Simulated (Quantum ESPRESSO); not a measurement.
## Ni2H: which magnetic order is lowest

Wanted: the moments of Ni2H and the energy of each order that was tried.

Calculated with Quantum ESPRESSO 7.5; PBE; plane waves with GBRV 1.5 PBE potentials, no spin-orbit coupling.

Report form: the programs' logs are mostly left out.

## (1) Set-up

The structure is trigonal, space group P3m1 (No. 156). The conventional cell has a = 2.660 Å, b = 2.660 Å, c = 4.330 Å, α = 90.00°, β = 90.00°, γ = 120.00°. Nearest to Ni lie 3 H at 1.82 Å. Nearest to H lie 6 Ni at 1.82 Å. Farther neighbours are not listed.

The cell comes from the Crystallography Open Database.

## (2) Run 1, typed as ferro ++

The signs are those of the starting moments on the seeded atoms, the atoms that are given a moment.

The input, pw.in:

```
&CONTROL
  calculation = 'scf'
  prefix = 'pwscf'
  outdir = './tmp'
  pseudo_dir = './pseudo'
  disk_io = 'nowf'
/
&SYSTEM
  ibrav = 0
  celldm(1) = 8
  nat = 3
  ntyp = 2
  ecutwfc = 40
  ecutrho = 280
  nbnd = 27
  occupations = 'smearing'
  smearing = 'fd'
  degauss = 0.00367493
  nspin = 2
  starting_magnetization(1) = 0.0556
  starting_magnetization(2) = 0
/
&ELECTRONS
  conv_thr = 6d-09
  electron_maxstep = 150
  mixing_beta = 0.3
/
ATOMIC_SPECIES
Ni     58.6934 ni_pbe_v1.4.uspp.F.UPF
H       1.0080 h_pbe_v1.4.uspp.F.UPF
CELL_PARAMETERS alat
   0.6283341845827    0.0000000000000    0.0000000000000
  -0.3141670922796    0.5441533659086    0.0000000000000
   0.0000000000000    0.0000000000000    1.0228142649537
ATOMIC_POSITIONS crystal
Ni      0.6666666667    0.3333333333    0.8030000000
Ni      0.3333333333    0.6666666667    0.2540000000
H       0.0000000000    0.0000000000    0.0270000000
K_POINTS automatic
12 12 6 0 0 0
```

Run with:

```bash
OMP_NUM_THREADS=1 mpirun -n 2 pw.x -nk 2 -in pw.in > pw.out
```

Wall time 54 s (2 MPI ranks of Arm Neoverse V1, shared host); peak memory 0.21 GiB.

Spin moment in the atom's sphere by atom:

| atom | spin moment in the atom's sphere (μB) |
| --- | --- |
| Ni1 | 0.285 |
| Ni2 | 0.297 |
| H3 | -0.006 |

This step gave:

| Property | Result |
| --- | --- |
| smearing term TS | 0.03943 eV |
| magnetization | 0.565 μB |
| absolute magnetization | 0.653 μB |
| final state | ferromagnetic |

Spin density in the ac plane at fractional y = 0.000, with atoms of H within 0.2 Å of it.

Ten even steps from '0' (-0.59 × 1e-2 e/Å³) to '9' (2.03 × 1e-2 e/Å³), each cell a mean:
```
01111111111110
11112344321111
11112578632111
11123689742111
11123578643111
11123455543111
11122333332111
11112222222111
11111111111111
11111111111111
11111111111111
11111111111111
11112222221111
11122333332111
11123455442111
01123577643111
11123699852111
11113589742111
11112355421111
01111122211111
00111000001100
00110000001100
```
Columns run along a (2.7 Å), rows up along c (4.3 Å). Atoms in or near the plane, at fractional coordinates: H at (0.00, 0.03).

Valence density in the ac plane at fractional y = 0.000, with atoms of H within 0.2 Å of it. It is the smooth field of the valence electrons, not physical close to the nuclei.

Ten even steps from '0' (0.1 e/Å³) to '9' (1.6 e/Å³), each cell a mean:
```
54211111111235
22211222221122
11112344321111
11112455432111
00112456431100
00011344321000
00001122211000
00000111100000
00000000000000
00000000000000
00000000000000
00000000000000
00000011100000
00001122210000
00011234321000
00012355431100
00112456532110
11112344421111
22111233221112
43211122111224
85321111111247
96321111111248
```
Columns run along a (2.7 Å), rows up along c (4.3 Å). Atoms in or near the plane, at fractional coordinates: H at (0.00, 0.03).

## (3) Run 2, typed as antiferro +−

Changes to pw.in since step 2:

```diff
@@ -11,6 +11,6 @@
   nat = 3
-  ntyp = 2
+  ntyp = 3
   ecutwfc = 40
   ecutrho = 280
-  nbnd = 27
+  nbnd = 26
   occupations = 'smearing'
@@ -20,3 +20,4 @@
   starting_magnetization(1) = 0.0556
-  starting_magnetization(2) = 0
+  starting_magnetization(2) = -0.0556
+  starting_magnetization(3) = 0
 /
@@ -28,3 +29,4 @@
 ATOMIC_SPECIES
-Ni     58.6934 ni_pbe_v1.4.uspp.F.UPF
+Ni1    58.6934 ni_pbe_v1.4.uspp.F.UPF
+Ni2    58.6934 ni_pbe_v1.4.uspp.F.UPF
 H       1.0080 h_pbe_v1.4.uspp.F.UPF
@@ -35,4 +37,4 @@
 ATOMIC_POSITIONS crystal
-Ni      0.6666666667    0.3333333333    0.8030000000
-Ni      0.3333333333    0.6666666667    0.2540000000
+Ni1     0.6666666667    0.3333333333    0.8030000000
+Ni2     0.3333333333    0.6666666667    0.2540000000
 H       0.0000000000    0.0000000000    0.0270000000
```

It took 74 s on 2 MPI ranks; peak memory 0.21 GiB; 2.5 min of CPU time.

Spin moment in the atom's sphere by atom:

```
atom  spin moment in the atom's sphere (μB)
 Ni1                                -0.0003
 Ni2                                 0.0001
  H3                                 0.0000
```

Read from the output:

- smearing term TS: 0.04327 eV
- magnetization: 0 μB
- absolute magnetization: 0 μB
- final state: non-magnetic

Valence density in the ac plane at fractional y = 0.000, with atoms of H within 0.2 Å of it. It is the smooth field of the valence electrons, not physical close to the nuclei.

Ten even steps from '_' (0.1 e/Å³) to '@' (1.6 e/Å³), each cell a mean:
```
++==::................::--++
::::::....::::::::::....::::
........::--====--::........
........::==++**==--::......
____....::==++**==--....____
______....--====--::..______
________....::::::....______
__________........__________
____________________________
____________________________
____________________________
____________________________
____________......__________
________....::::::..________
______....::--==--::..______
______..::--++++==--....____
____....::==++**++--::....__
........::--======::........
::::......::----::::......::
==--::......::::......::::==
%%++--::..............::==##
@@**--::..............::==%%
```
Columns run along a (2.7 Å), rows up along c (4.3 Å). Atoms in or near the plane, at fractional coordinates: H at (0.00, 0.03).

## (4) Run 3, typed as antiferro q=(0,0,1/2) +−+−

The cell is doubled to 6 atoms to hold this order. The wavevector q is in fractions of the reciprocal vectors of the crystal's primitive cell, as the cells of these inputs are built from it; moments change sign between cells as cos(2π q·R).

The input, pw.in:

```
&CONTROL
  calculation = 'scf'
  prefix = 'pwscf'
  outdir = './tmp'
  pseudo_dir = './pseudo'
  disk_io = 'nowf'
/
&SYSTEM
  ibrav = 0
  celldm(1) = 8
  nat = 6
  ntyp = 3
  ecutwfc = 40
  ecutrho = 280
  nbnd = 48
  occupations = 'smearing'
  smearing = 'fd'
  degauss = 0.00367493
  nspin = 2
  starting_magnetization(1) = 0.0556
  starting_magnetization(2) = -0.0556
  starting_magnetization(3) = 0
/
&ELECTRONS
  conv_thr = 1.2d-08
  electron_maxstep = 150
  mixing_beta = 0.3
/
ATOMIC_SPECIES
Ni1    58.6934 ni_pbe_v1.4.uspp.F.UPF
Ni2    58.6934 ni_pbe_v1.4.uspp.F.UPF
H       1.0080 h_pbe_v1.4.uspp.F.UPF
CELL_PARAMETERS alat
   0.6283341845827    0.0000000000000    0.0000000000000
  -0.3141670922796    0.5441533659086    0.0000000000000
   0.0000000000000    0.0000000000000    2.0456285299074
ATOMIC_POSITIONS crystal
Ni1     0.6666666667    0.3333333333    0.4015000000
Ni2     0.6666666667    0.3333333333    0.9015000000
Ni1     0.3333333333    0.6666666667    0.1270000000
Ni2     0.3333333333    0.6666666667    0.6270000000
H       0.0000000000    0.0000000000    0.0135000000
H       0.0000000000    0.0000000000    0.5135000000
K_POINTS automatic
12 12 3 0 0 0
```

It took 5.1 min on 2 MPI ranks; peak memory 0.33 GiB.

Spin moment in the atom's sphere by atom:

| atom | spin moment in the atom's sphere (μB) |
| --- | --- |
| Ni1 | 0.0023 |
| Ni2 | -0.0022 |
| Ni3 | 0.0032 |
| Ni4 | -0.0035 |
| H5 | 0.0000 |
| H6 | 0.0000 |

Read from the output:

```yaml
smearing_term_ts: 0.08654 eV
magnetization: 0 μB
absolute_magnetization: 0.012 μB
final_state: non-magnetic
```

## (5) Run 4 (antiferro q=(0,1/2,1/2) +−+−)

The cell is doubled to 6 atoms to hold this order.

The input, pw.in:

```
&CONTROL
  calculation = 'scf'
  prefix = 'pwscf'
  outdir = './tmp'
  pseudo_dir = './pseudo'
  disk_io = 'nowf'
/
&SYSTEM
  ibrav = 0
  celldm(1) = 8
  nat = 6
  ntyp = 3
  ecutwfc = 40
  ecutrho = 280
  nbnd = 48
  occupations = 'smearing'
  smearing = 'fd'
  degauss = 0.00367493
  nspin = 2
  starting_magnetization(1) = 0.0556
  starting_magnetization(2) = -0.0556
  starting_magnetization(3) = 0
/
&ELECTRONS
  conv_thr = 1.2d-08
  electron_maxstep = 150
  mixing_beta = 0.3
/
ATOMIC_SPECIES
Ni1    58.6934 ni_pbe_v1.4.uspp.F.UPF
Ni2    58.6934 ni_pbe_v1.4.uspp.F.UPF
H       1.0080 h_pbe_v1.4.uspp.F.UPF
CELL_PARAMETERS alat
   0.6283341845827    0.0000000000000    0.0000000000000
  -0.6283341845591    1.0883067318172    0.0000000000000
  -0.3141670922796    0.5441533659086    1.0228142649537
ATOMIC_POSITIONS crystal
Ni1     0.6666666667    0.7651666666    0.8030000000
Ni2     0.6666666667    0.2651666666    0.8030000000
Ni1     0.3333333333    0.2063333333    0.2540000000
Ni2     0.3333333333    0.7063333333    0.2540000000
H       0.0000000000    0.9865000000    0.0270000000
H       0.0000000000    0.4865000000    0.0270000000
K_POINTS automatic
12 6 6 0 0 0
```

The job ended after 11 min (2 MPI ranks; peak memory 0.61 GiB; 22 min of CPU time).

Read from the output:

* smearing term TS: 0.08527 eV
* magnetization: 0 μB
* absolute magnetization: 0.013 μB
* final state: non-magnetic
* largest moment: 0 μB

## (6) Start 5: no spin polarisation

The input, pw.in:

```
&CONTROL
  calculation = 'scf'
  prefix = 'pwscf'
  outdir = './tmp'
  pseudo_dir = './pseudo'
  disk_io = 'nowf'
/
&SYSTEM
  ibrav = 0
  celldm(1) = 8
  nat = 3
  ntyp = 2
  ecutwfc = 40
  ecutrho = 280
  nbnd = 26
  occupations = 'smearing'
  smearing = 'fd'
  degauss = 0.00367493
/
&ELECTRONS
  conv_thr = 6d-09
  electron_maxstep = 150
  mixing_beta = 0.3
/
ATOMIC_SPECIES
Ni     58.6934 ni_pbe_v1.4.uspp.F.UPF
H       1.0080 h_pbe_v1.4.uspp.F.UPF
CELL_PARAMETERS alat
   0.6283341845827    0.0000000000000    0.0000000000000
  -0.3141670922796    0.5441533659086    0.0000000000000
   0.0000000000000    0.0000000000000    1.0228142649537
ATOMIC_POSITIONS crystal
Ni      0.6666666667    0.3333333333    0.8030000000
Ni      0.3333333333    0.6666666667    0.2540000000
H       0.0000000000    0.0000000000    0.0270000000
K_POINTS automatic
12 12 6 0 0 0
```

Elapsed: 22 s, on 2 MPI ranks; peak memory 0.17 GiB.

Read from the output:

```
smearing term TS : 0.04327 eV
final state      : non-magnetic (no spin polarisation)
```

## (7) The states side by side

An order is kept where moments of 0.15 μB or more survive with the typed signs; meshes match where a doubled cell samples the same k points as the first cell.

Orders:

```
                       start    final state  typed order kept  energy over the lowest (meV a seeded atom)  largest site moment (μB)  net moment (μB a cell of the first run)  mesh matched  CPU time (s)
                    ferro ++  ferromagnetic               yes                                           0                    0.2966                                   0.5653           yes         107.6
                antiferro +-   non-magnetic                no                                        5.48                         0                                        0           yes         148.7
  antiferro q=(0,0,1/2) +-+-   non-magnetic                no                                        5.48                  0.003462                                        0           yes         615.5
antiferro q=(0,1/2,1/2) +-+-   non-magnetic                no                                       5.417                  0.003503                                        0            no          1290
        no spin polarisation   non-magnetic                 -                                        5.45                         0                                        0           yes         43.69
```

## (8) The lowest state again, with its states saved

Changes to pw.in since step 6:

```diff
@@ -5,3 +5,3 @@
   pseudo_dir = './pseudo'
-  disk_io = 'nowf'
+  disk_io = 'low'
 /
@@ -14,3 +14,3 @@
   ecutrho = 280
-  nbnd = 26
+  nbnd = 31
   occupations = 'smearing'
@@ -18,2 +18,5 @@
   degauss = 0.00367493
+  nspin = 2
+  starting_magnetization(1) = 0.0556
+  starting_magnetization(2) = 0
 /
```

Wall time 62 s (2 MPI ranks); peak memory 0.22 GiB; 2 min of CPU time.

This step gave:

```yaml
smearing_term_ts: 0.03943 eV
magnetization: 0.565 μB
absolute_magnetization: 0.653 μB
final_state: ferromagnetic
largest_moment: 0.2965 μB
```

## (9) Löwdin moments

projwfc.x projects the saved states on orthogonalised atomic orbitals of the pseudopotential files.

Wall time 1.9 s (2 MPI ranks); peak memory 0.06 GiB.

```
atom  moment in the sphere (μB)  Löwdin moment (μB)  Löwdin charge (e)
 Ni1                      0.286               0.282             18.055
 Ni2                      0.296               0.293             18.053
  H3                     -0.006              -0.003              0.802
```

## (10) What came out

| Property | Result |
| --- | --- |
| lowest state found | ferromagnetic (from ferro ++) |
| largest site moment | 0.297 μB |
| state without moments | 5.42 meV a seeded atom higher |

At this level spin polarisation gains little. 3 starts lost their moments. The k meshes of the cells are not all equivalent, which blurs small differences. The largest moment reads 0.30 μB in the sphere and 0.29 μB by Löwdin projection; a site moment hangs on how space is shared out. Only these 5 starts were compared; other wavevectors, canted and longer-period orders were not.

[Logs and program files are shortened in this print: banners, set-up blocks, solver, clock and traceback lines can be left out without a mark of their own.]

[Logs are printed without paths, hosts, clocks, repeated set-up lines and the standing remarks that a program may print on its own settings, such as how far it seeks lower states.]

[Hosts, paths, dates, database ids (printed as entryN), source tags and the programs' standing remarks are cut or masked in the printed files.]

[Where a cell is said to come from a database of computed structures, the database is the Materials Project.]
